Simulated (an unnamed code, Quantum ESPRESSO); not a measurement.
# Band offsets of the CuCl/ZnS(110) superlattice, 5 + 5 layers, a = 5.326 Å, part 4 of 8

Wanted: the band alignment of the CuCl/ZnS(110) superlattice, 5 + 5 layers, a = 5.326 Å.

Quantum ESPRESSO 7.5; plane-wave DFT, LDA, GBRV ultrasoft pseudopotentials; cross-check by the unnamed code with PAW datasets.

So far. Step 3 (Ground state of bulk CuCl): The run needed 13 iterations to bring the estimated error under 1e-07 Ry. Step 6 (Planar and running averages of bulk CuCl): In a crystal the running mean should be flat; that of average.x keeps a ripple of 0.35 eV. The line-up therefore uses an exact Fourier window on the same potential.

## Step 7: Self-consistent run of bulk ZnS

System of this step: ZnS, zinc blende at a = 5.326 Å. The structure is cubic, space group F-43m (No. 216). The conventional cell has a = 5.326 Å, b = 5.326 Å, c = 5.326 Å, α = 90.00°, β = 90.00°, γ = 90.00°. Nearest to Zn lie 4 S at 2.31 Å. S has 4 Zn at 2.31 Å nearest. Farther neighbours and most contacts between anions are not listed.

Contents of b.in:

```
&control
  prefix = 'b'
  outdir = './out'
  pseudo_dir = './pseudo'
  calculation = 'scf'
  tprnfor = .true.
/
&system
  ibrav = 0
  nat = 4
  ntyp = 2
  ecutwfc = 40
  ecutrho = 200
  occupations = 'smearing'
  smearing = 'fd'
  degauss = 0.002
/
&electrons
  conv_thr = 1e-07
  mixing_beta = 0.5
  electron_maxstep = 120
/
ATOMIC_SPECIES
  Zn  65.3800  zn_lda_v1.uspp.F.UPF
  S   32.0600  s_lda_v1.4.uspp.F.UPF
CELL_PARAMETERS angstrom
  5.32600000000000 0.00000000000000 0.00000000000000
  0.00000000000000 3.76605071659955 0.00000000000000
  0.00000000000000 0.00000000000000 3.76605071659955
ATOMIC_POSITIONS crystal
  Zn  0.000000000000 0.000000000000 0.000000000000
  S   0.250000000000 0.500000000000 0.000000000000
  Zn  0.500000000000 0.500000000000 0.500000000000
  S   0.750000000000 0.000000000000 0.500000000000
K_POINTS automatic
  6 8 8 0 0 0
```

Started as:

```console
$ OMP_NUM_THREADS=1 mpirun -n 4 pw.x -nk 4 -in b.in > b.out
```

Log:

```text
[banner, memory and clock lines left out]
Program PWSCF v.7.5 starts

          URL

     Found identity + ( -0.5000 -0.5000 -0.5000) symmetry
     This is a supercell, fractional translations are disabled
     Message from routine setup:
     using ibrav=0 with symmetry is DISCOURAGED, use correct ibrav instead

     G-vector sticks info

     bravais-lattice index     =            0
     lattice parameter (alat)  =      10.0647  a.u.
     unit-cell volume          =     509.7651 (a.u.)^3
     number of atoms/cell      =            4
     number of atomic types    =            2
     number of electrons       =        52.00
     number of Kohn-Sham states=           31
     kinetic-energy cutoff     =      40.0000  Ry
     charge density cutoff     =     200.0000  Ry
     scf convergence threshold =      1.0E-07
     mixing beta               =       0.5000
     number of iterations used =            8  plain     mixing
     Exchange-correlation=  SLA  PZ   NOGX NOGC
                           (   1   1   0   0   0   0   0)

     celldm(1)=  10.064681  celldm(2)=   0.000000  celldm(3)=   0.000000
     celldm(4)=   0.000000  celldm(5)=   0.000000  celldm(6)=   0.000000

     crystal axes: (cart. coord. in units of alat)
               a(1) = (   1.000000   0.000000   0.000000 )
               a(2) = (   0.000000   0.707107   0.000000 )
               a(3) = (   0.000000   0.000000   0.707107 )

     reciprocal axes: (cart. coord. in units 2 pi/alat)
               b(1) = (  1.000000  0.000000  0.000000 )
               b(2) = (  0.000000  1.414214  0.000000 )
               b(3) = (  0.000000  0.000000  1.414214 )

     PseudoPot. # 1 for Zn read from file:
     ./pseudo/zn_lda_v1.uspp.F.UPF
     Pseudo is Ultrasoft, Zval = 20.0
     Generated by new atomic code, or converted to UPF format
     Using radial grid of  943 points,  6 beta functions with:
                l(1) =   0
                l(2) =   0
                l(3) =   1
                l(4) =   1
                l(5) =   2
                l(6) =   2
     Q(r) pseudized with  8 coefficients,  rinner =    1.100   1.100   1.100
                                                       1.100   1.100

     PseudoPot. # 2 for S  read from file:
     ./pseudo/s_lda_v1.4.uspp.F.UPF
     Pseudo is Ultrasoft + core correction, Zval =  6.0
     Generated by new atomic code, or converted to UPF format
     Using radial grid of  907 points,  6 beta functions with:
                l(1) =   0
                l(2) =   0
                l(3) =   1
                l(4) =   1
                l(5) =   2
                l(6) =   2
     Q(r) pseudized with  8 coefficients,  rinner =    1.300   1.300   1.300
                                                       1.300   1.300

     atomic species   valence    mass     pseudopotential
     Zn               20.00    65.38000     Zn( 1.00)
     S                 6.00    32.06000     S ( 1.00)

      8 Sym. Ops. (no inversion) found

   Cartesian axes

     site n.     atom                  positions (alat units)
         1        Zn     tau(   1) = (   0.0000000   0.0000000   0.0000000  )
         2        S      tau(   2) = (   0.2500000   0.3535534   0.0000000  )
         3        Zn     tau(   3) = (   0.5000000   0.3535534   0.3535534  )
         4        S      tau(   4) = (   0.7500000   0.0000000   0.3535534  )

     number of k points=    60  Fermi-Dirac smearing, width (Ry)=  0.0020
                       cart. coord. in units 2pi/alat
        k(    1) = (   0.0000000   0.0000000   0.0000000), wk =   0.0052083
        k(    2) = (   0.0000000   0.0000000   0.1767767), wk =   0.0208333
        k(    3) = (   0.0000000   0.0000000   0.3535534), wk =   0.0208333
        k(    4) = (   0.0000000   0.0000000   0.5303301), wk =   0.0208333
        k(    5) = (   0.0000000   0.0000000  -0.7071068), wk =   0.0104167
        k(    6) = (   0.0000000   0.1767767   0.1767767), wk =   0.0208333
        k(    7) = (   0.0000000   0.1767767   0.3535534), wk =   0.0416667
        k(    8) = (   0.0000000   0.1767767   0.5303301), wk =   0.0416667
        k(    9) = (   0.0000000   0.1767767  -0.7071068), wk =   0.0208333
        k(   10) = (   0.0000000   0.3535534   0.3535534), wk =   0.0208333
        k(   11) = (   0.0000000   0.3535534   0.5303301), wk =   0.0416667
        k(   12) = (   0.0000000   0.3535534  -0.7071068), wk =   0.0208333
        k(   13) = (   0.0000000   0.5303301   0.5303301), wk =   0.0208333
        k(   14) = (   0.0000000   0.5303301  -0.7071068), wk =   0.0208333
        k(   15) = (   0.0000000  -0.7071068  -0.7071068), wk =   0.0052083
        k(   16) = (   0.1666667   0.0000000   0.0000000), wk =   0.0104167
        k(   17) = (   0.1666667   0.0000000   0.1767767), wk =   0.0416667
        k(   18) = (   0.1666667   0.0000000   0.3535534), wk =   0.0416667
        k(   19) = (   0.1666667   0.0000000   0.5303301), wk =   0.0416667
        k(   20) = (   0.1666667   0.0000000  -0.7071068), wk =   0.0208333
        k(   21) = (   0.1666667   0.1767767   0.1767767), wk =   0.0416667
        k(   22) = (   0.1666667   0.1767767   0.3535534), wk =   0.0833333
        k(   23) = (   0.1666667   0.1767767   0.5303301), wk =   0.0833333
        k(   24) = (   0.1666667   0.1767767  -0.7071068), wk =   0.0416667
        k(   25) = (   0.1666667   0.3535534   0.3535534), wk =   0.0416667
        k(   26) = (   0.1666667   0.3535534   0.5303301), wk =   0.0833333
        k(   27) = (   0.1666667   0.3535534  -0.7071068), wk =   0.0416667
        k(   28) = (   0.1666667   0.5303301   0.5303301), wk =   0.0416667
        k(   29) = (   0.1666667   0.5303301  -0.7071068), wk =   0.0416667
        k(   30) = (   0.1666667  -0.7071068  -0.7071068), wk =   0.0104167
        k(   31) = (   0.3333333   0.0000000   0.0000000), wk =   0.0104167
        k(   32) = (   0.3333333   0.0000000   0.1767767), wk =   0.0416667
        k(   33) = (   0.3333333   0.0000000   0.3535534), wk =   0.0416667
        k(   34) = (   0.3333333   0.0000000   0.5303301), wk =   0.0416667
        k(   35) = (   0.3333333   0.0000000  -0.7071068), wk =   0.0208333
        k(   36) = (   0.3333333   0.1767767   0.1767767), wk =   0.0416667
        k(   37) = (   0.3333333   0.1767767   0.3535534), wk =   0.0833333
        k(   38) = (   0.3333333   0.1767767   0.5303301), wk =   0.0833333
        k(   39) = (   0.3333333   0.1767767  -0.7071068), wk =   0.0416667
        k(   40) = (   0.3333333   0.3535534   0.3535534), wk =   0.0416667
        k(   41) = (   0.3333333   0.3535534   0.5303301), wk =   0.0833333
[...]
5.5437   5.6613  11.4557  11.7981  12.8578  13.4921  14.0776

          k = 0.3333 0.3536-0.7071 (  2178 PWs)   bands (ev):

  -117.1618-117.1618 -71.7947 -71.7947 -71.7946 -71.7946 -71.7946 -71.7946
    -5.1454  -5.1454   0.5369   0.5369   0.6632   0.6632   0.8344   0.8344
     1.0148   1.0148   1.1991   1.1991   2.1153   2.1153   4.5119   4.5119
     5.4472   5.4472  11.4077  11.4077  13.1558  13.1558  14.9652

          k = 0.3333 0.5303 0.5303 (  2185 PWs)   bands (ev):

  -117.1618-117.1618 -71.7947 -71.7947 -71.7946 -71.7946 -71.7946 -71.7946
    -5.1329  -5.0093   0.5210   0.5313   0.6648   0.7213   0.7985   0.8867
     0.9981   1.0120   1.1233   1.3486   2.1669   2.6368   3.6577   4.2681
     5.0520   5.2209  11.2338  12.0502  12.4358  13.3975  14.2517

          k = 0.3333 0.5303-0.7071 (  2180 PWs)   bands (ev):

  -117.1618-117.1618 -71.7947 -71.7947 -71.7946 -71.7946 -71.7946 -71.7946
    -5.0128  -5.0128   0.5219   0.5219   0.7207   0.7207   0.8453   0.8453
     1.0060   1.0060   1.3002   1.3002   2.2630   2.2630   3.9932   3.9932
     4.8613   4.8613  11.4993  11.4993  12.8146  12.8146  15.1567

          k = 0.3333-0.7071-0.7071 (  2180 PWs)   bands (ev):

  -117.1618-117.1618 -71.7947 -71.7947 -71.7946 -71.7946 -71.7946 -71.7946
    -4.9551  -4.9551   0.5155   0.5155   0.7540   0.7540   0.8463   0.8463
     1.0002   1.0002   1.3747   1.3747   2.2170   2.2170   4.2149   4.2149
     4.2747   4.2747  11.7118  11.7118  12.3643  12.3643  16.0236

          k =-0.5000 0.0000 0.0000 (  2188 PWs)   bands (ev):

  -117.1618-117.1618 -71.7947 -71.7946 -71.7946 -71.7946 -71.7946 -71.7946
    -5.7252  -5.7252   0.3672   0.3672   0.5955   0.5955   0.5955   0.5955
     0.9289   0.9289   1.0183   1.0183   4.3989   4.3989   5.7431   5.7431
     5.7431   5.7431  11.3173  11.3173  11.6091  11.6091  15.5359

          k =-0.5000 0.0000 0.1768 (  2156 PWs)   bands (ev):

  -117.1618-117.1618 -71.7947 -71.7946 -71.7946 -71.7946 -71.7946 -71.7946
    -5.6697  -5.6697   0.4046   0.4046   0.5907   0.5908   0.5956   0.5956
     0.9429   0.9429   1.0164   1.0164   3.9739   3.9739   5.7397   5.7397
     5.7989   5.7989  11.4240  11.4241  12.1092  12.1092  14.5818

          k =-0.5000 0.0000 0.3536 (  2188 PWs)   bands (ev):

  -117.1618-117.1618 -71.7947 -71.7947 -71.7946 -71.7946 -71.7946 -71.7946
    -5.5290  -5.5290   0.5027   0.5027   0.5788   0.5788   0.6238   0.6238
     0.9759   0.9759   1.0128   1.0128   3.0146   3.0146   5.8578   5.8578
     5.9390   5.9390  11.0907  11.0907  13.2097  13.2097  14.5301

          k =-0.5000 0.0000 0.5303 (  2190 PWs)   bands (ev):

  -117.1618-117.1618 -71.7947 -71.7947 -71.7946 -71.7946 -71.7946 -71.7946
    -5.3775  -5.3775   0.5533   0.5533   0.5663   0.5663   0.8260   0.8260
     1.0103   1.0103   1.0106   1.0106   2.0483   2.0484   6.0524   6.0524
     6.0880   6.0880  10.5320  10.5320  13.6289  13.6290  14.0524

          k =-0.5000 0.0000-0.7071 (  2136 PWs)   bands (ev):

  -117.1618-117.1618 -71.7947 -71.7947 -71.7946 -71.7946 -71.7946 -71.7946
    -5.3110  -5.3110   0.5610   0.5610   0.5610   0.5610   1.0095   1.0095
     1.0095   1.0095   1.1902   1.1902   1.4207   1.4207   6.1527   6.1527
     6.1528   6.1528  10.2634  10.2634  13.8264  13.8264  13.8264

          k =-0.5000 0.1768 0.1768 (  2172 PWs)   bands (ev):

  -117.1618-117.1618 -71.7947 -71.7946 -71.7946 -71.7946 -71.7946 -71.7946
    -5.6150  -5.6150   0.4439   0.4439   0.5784   0.5784   0.6063   0.6063
     0.9488   0.9489   1.0184   1.0184   3.7836   3.7836   5.2244   5.2244
     6.1107   6.1107  11.8530  11.8530  12.2792  12.2792  14.0818

          k =-0.5000 0.1768 0.3536 (  2178 PWs)   bands (ev):

  -117.1618-117.1618 -71.7947 -71.7946 -71.7946 -71.7946 -71.7946 -71.7946
    -5.4766  -5.4766   0.5401   0.5401   0.5732   0.5733   0.6377   0.6378
     0.9638   0.9638   1.0256   1.0256   3.0391   3.0391   5.0919   5.0919
     6.2101   6.2101  11.5571  11.5571  13.2910  13.2911  14.1216

          k =-0.5000 0.1768 0.5303 (  2190 PWs)   bands (ev):

  -117.1618-117.1618 -71.7947 -71.7947 -71.7946 -71.7946 -71.7946 -71.7946
    -5.3276  -5.3276   0.5615   0.5615   0.5832   0.5832   0.8303   0.8303
     0.9852   0.9853   1.0495   1.0495   2.1269   2.1269   5.3397   5.3397
     6.1313   6.1313  11.0705  11.0705  13.4145  13.4145  14.2366

          k =-0.5000 0.1768-0.7071 (  2180 PWs)   bands (ev):

  -117.1618-117.1618 -71.7947 -71.7947 -71.7946 -71.7946 -71.7946 -71.7946
    -5.2624  -5.2624   0.5622   0.5622   0.5847   0.5848   0.9492   0.9492
     1.0060   1.0061   1.2314   1.2314   1.5497   1.5497   5.5668   5.5668
     5.9867   5.9867  10.8742  10.8742  13.3404  13.3404  14.2040

          k =-0.5000 0.3536 0.3536 (  2194 PWs)   bands (ev):

  -117.1618-117.1618 -71.7947 -71.7946 -71.7946 -71.7946 -71.7946 -71.7946
    -5.3440  -5.3440   0.5650   0.5650   0.6084   0.6084   0.7111   0.7111
     0.9579   0.9580   1.0422   1.0422   2.9123   2.9123   4.3519   4.3519
     6.1102   6.1102  11.8618  11.8618  13.6237  13.6238  14.2450

          k =-0.5000 0.3536 0.5303 (  2178 PWs)   bands (ev):

  -117.1618-117.1618 -71.7947 -71.7946 -71.7946 -71.7946 -71.7946 -71.7946
    -5.2020  -5.2020   0.5679   0.5679   0.6278   0.6278   0.8583   0.8583
     0.9817   0.9818   1.1009   1.1009   2.3124   2.3124   4.3512   4.3512
     5.7650   5.7650  11.8254  11.8254  13.1895  13.1895  14.6494

          k =-0.5000 0.3536-0.7071 (  2172 PWs)   bands (ev):

  -117.1618-117.1618 -71.7947 -71.7946 -71.7946 -71.7946 -71.7946 -71.7946
    -5.1400  -5.1400   0.5690   0.5690   0.6346   0.6346   0.9065   0.9065
     0.9888   0.9889   1.2741   1.2741   1.8718   1.8718   4.5495   4.5495
     5.4995   5.4995  11.9042  11.9043  12.8141  12.8141  14.8446

          k =-0.5000 0.5303 0.5303 (  2192 PWs)   bands (ev):

  -117.1618-117.1618 -71.7947 -71.7947 -71.7946 -71.7946 -71.7946 -71.7946
    -5.0681  -5.0681   0.5724   0.5724   0.6686   0.6686   0.8986   0.8986
     0.9685   0.9685   1.2290   1.2290   2.3358   2.3358   3.8377   3.8377
     5.1823   5.1823  12.1819  12.1819  13.3270  13.3270  14.2540

          k =-0.5000 0.5303-0.7071 (  2184 PWs)   bands (ev):

  -117.1618-117.1618 -71.7947 -71.7947 -71.7946 -71.7946 -71.7946 -71.7946
    -5.0099  -5.0099   0.5711   0.5711   0.6941   0.6941   0.9194   0.9194
     0.9454   0.9454   1.3566   1.3566   2.1645   2.1645   3.9125   3.9125
     4.7929   4.7929  12.4583  12.4583  13.0096  13.0096  14.5001

          k =-0.5000-0.7071-0.7071 (  2168 PWs)   bands (ev):

  -117.1618-117.1618 -71.7947 -71.7947 -71.7946 -71.7946 -71.7946 -71.7946
    -4.9534  -4.9534   0.5678   0.5678   0.7402   0.7402   0.9045   0.9046
     0.9332   0.9332   1.4297   1.4297   2.2010   2.2010   4.0711   4.0711
     4.1514   4.1514  12.6087  12.6087  13.1752  13.1752  14.8470

     the Fermi energy is     7.7591 ev

!    total energy              =    -970.90139010 Ry
     estimated scf accuracy    <          7.6E-09 Ry
     smearing contrib. (-TS)   =      -0.00000000 Ry
     internal energy E=F+TS    =    -970.90139010 Ry

     The total energy is F=E-TS. E is the sum of the following terms:
     one-electron contribution =    -898.58139878 Ry
     hartree contribution      =     463.18242541 Ry
     xc contribution           =    -100.02623556 Ry
     ewald contribution        =    -435.47618117 Ry

     convergence has been achieved in   9 iterations

     Forces acting on atoms (cartesian axes, Ry/au):

     atom    1 type  1   force =     0.00000000    0.00000000    0.00000000
     atom    2 type  2   force =     0.00000157    0.00000000    0.00000000
     atom    3 type  1   force =     0.00000000    0.00000000    0.00000000
     atom    4 type  2   force =    -0.00000157    0.00000000    0.00000000

     Total force =     0.000002     Total SCF correction =     0.000010
     SCF correction compared to forces is large: reduce conv_thr to get better values

     XML data file, charge density, pseudopotentials, collected wavefunctions

```

This step gave:

* free energy: -13209.7864 eV
* Fermi energy: 7.759 eV

(Continued in part 5 of 8.)

[Logs are printed without paths, hosts, clocks, repeated set-up lines and the standing remarks that a program may print on its own settings, such as how far it seeks lower states.]

[Hosts, paths, dates, database ids (printed as entryN), source tags and the programs' standing remarks are cut or masked in the printed files.]

[Maps of the electrostatic potential energy from the unnamed code leave out the sawtooth potential of an applied field or a dipole correction, so their vacuum need not be flat; planar profiles and work functions include it.]
